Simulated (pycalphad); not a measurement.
CALPHAD calculation (pycalphad, COST 507 light-alloy database (1999)), 1 atm. No gas phase is included, though pure Mg would boil below 1377 °C. The data set is of 1999 and partly superseded. Not assessed as a whole: an extrapolation from subsystems, which can miss ternary compounds. Kinetics are ignored, which matters at the lower temperatures.

# Mg-0.29Cu-0.93Cr-0.34Al (at.%): equilibrium cooling sequence

```json
[
 {"T (°C)": "646.1", "phases above": "bcc + liquid", "phases below": "bcc + hcp + liquid"},
 {"T (°C)": "489.2", "phases above": "bcc + hcp + liquid", "phases below": "bcc + hcp + LAVES_C15 + liquid"},
 {"T (°C)": "478.8", "phases above": "bcc + hcp + LAVES_C15 + liquid", "phases below": "bcc + CUMG2 + hcp + LAVES_C15"},
 {"T (°C)": "237.9", "phases above": "bcc + CUMG2 + hcp + LAVES_C15", "phases below": "ALCR2 + bcc + CUMG2 + hcp"}
]
```

Changes were sought between steps of 25 K, so a narrower field can be missed. At the top of the range, 1377 °C, the alloy is not yet fully liquid: it holds liquid + bcc.

Database names, with the compositions (at.%) that they take in these runs: LAVES_C15: Cu 46 Mg 33 Al 19-21; CUMG2: Mg 67 Cu 33; ALCR2: Cr 67 Al 33.
